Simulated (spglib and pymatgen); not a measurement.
```
Na3BeAl(SiO4)2
1.0
    6.93184     0.00000     0.00000
    0.00000     7.26002     0.00000
    0.00000     0.00000     7.37408
Na Be Al Si O
6 2 2 4 16
Direct
  0.24700   0.28670   0.32400
  0.75300   0.71330   0.32400
  0.74700   0.21330   0.67600
  0.25300   0.78670   0.67600
  0.50000   0.00000   0.03340
  0.00000   0.50000   0.96660
  0.00000   0.50000   0.56660
  0.50000   0.00000   0.43340
  0.00000   0.00000   0.03320
  0.50000   0.50000   0.96680
  0.76450   0.30060   0.25960
  0.23550   0.69940   0.25960
  0.26450   0.19940   0.74040
  0.73550   0.80060   0.74040
  0.04470   0.80360   0.16880
  0.95530   0.19640   0.16880
  0.54470   0.69640   0.83120
  0.45530   0.30360   0.83120
  0.17150   0.58840   0.44150
  0.82850   0.41160   0.44150
  0.67150   0.91160   0.55850
  0.32850   0.08840   0.55850
  0.79720   0.95880   0.89420
  0.20280   0.04120   0.89420
  0.29720   0.54120   0.10580
  0.70280   0.45880   0.10580
  0.41590   0.83830   0.29430
  0.58410   0.16170   0.29430
  0.91590   0.66170   0.70570
  0.08410   0.33830   0.70570
```

Q: Reduce this cell to its standard setting and name the space group.

A: Orthorhombic, point group 222, Pearson symbol oP30; the primitive cell holds 30 atoms. Sites, in one of the equivalent choices of origin:

Space group P2₁2₁2 (No. 18); a = 6.9318 Å, b = 7.2600 Å, c = 7.3741 Å, α = 90.00°, β = 90.00°, γ = 90.00°

| atom | site | symmetry | x | y | z |
|---|---|---|---|---|---|
| Na | 4c | 1 | 0.2470 | 0.2867 | 0.3240 |
| Na | 2b | ..2 | 0.5000 | 0.0000 | 0.0334 |
| Be | 2b | ..2 | 0.5000 | 0.0000 | 0.4334 |
| Al | 2a | ..2 | 0.0000 | 0.0000 | 0.0332 |
| Si | 4c | 1 | 0.2355 | 0.6994 | 0.2596 |
| O | 4c | 1 | 0.0447 | 0.8036 | 0.1688 |
| O | 4c | 1 | 0.3285 | 0.0884 | 0.5585 |
| O | 4c | 1 | 0.2972 | 0.5412 | 0.1058 |
| O | 4c | 1 | 0.5841 | 0.1617 | 0.2943 |

The structure is the DFT-relaxed one (GGA, GGA+U or r2SCAN) of Materials Project entry mp-556258. By spglib and pymatgen, symprec 0.01 Å.
